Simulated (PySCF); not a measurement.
Job for PySCF: R-B3LYP/6-311+G** on C3H7B (SMILES C=CBC), a point of a torsion scan.

```python
from pyscf import gto, scf, dft, mp
from pyscf.data.elements import chemcore

mol = gto.M(
    atom='''
    C     1.65177872    0.57401766    0.30233092
    C     1.07636566   -0.53720964   -0.15414071
    B    -0.42100447   -0.67719789   -0.52963331
    C    -1.54319412    0.20369427    0.13098031
    H     1.08565139    1.47794307    0.46271244
    H     2.70938256    0.64478090    0.50948405
    H     1.72759328   -1.39166246   -0.31602925
    H    -0.72970632   -1.47343372   -1.33603829
    H    -1.18891749    0.91715344    0.86999056
    H    -2.28274718   -0.43265552    0.61700068
    H    -2.09245880    0.75413859   -0.63290421
    ''',
    basis='6-311+g**',
    charge=0, spin=0, verbose=3, max_memory=1800)
mf = dft.RKS(mol, xc='b3lyp')
mf.conv_tol = 1e-8
mf.max_cycle = 100
mf.kernel()
if not mf.converged:
    mf = mf.newton().run(mf.mo_coeff, mf.mo_occ)
```

Output:

```
converged SCF energy = -143.401929683201
```

Self-consistency was reached.

Cost: around 19 core-seconds (rough).
